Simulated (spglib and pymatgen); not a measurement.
# LaGa₃Pd₂ in P6/mmm

Space group P6/mmm (No. 191); a = b = 5.4437 Å, c = 4.2902 Å, α = β = 90.00°, γ = 120.00°

```
atom  site  symmetry       x       y       z
----  ----  --------  ------  ------  ------
La      1a     6/mmm  0.0000  0.0000  0.0000
Ga      3g       mmm  0.5000  0.5000  0.5000
Pd      2c      -6m2  0.3333  0.6667  0.0000
```

**Question.** List all atoms of the conventional cell.

**Answer.** 6 atoms, in fractional coordinates:

```json
[
 {"atom": "La", "x": "0.0000", "y": "0.0000", "z": "0.0000"},
 {"atom": "Ga", "x": "0.0000", "y": "0.5000", "z": "0.5000"},
 {"atom": "Ga", "x": "0.5000", "y": "0.0000", "z": "0.5000"},
 {"atom": "Ga", "x": "0.5000", "y": "0.5000", "z": "0.5000"},
 {"atom": "Pd", "x": "0.3333", "y": "0.6667", "z": "0.0000"},
 {"atom": "Pd", "x": "0.6667", "y": "0.3333", "z": "0.0000"}
]
```

The structure is the DFT-relaxed one (GGA, GGA+U or r2SCAN) of Materials Project entry mp-21201. By spglib and pymatgen, symprec 0.01 Å.
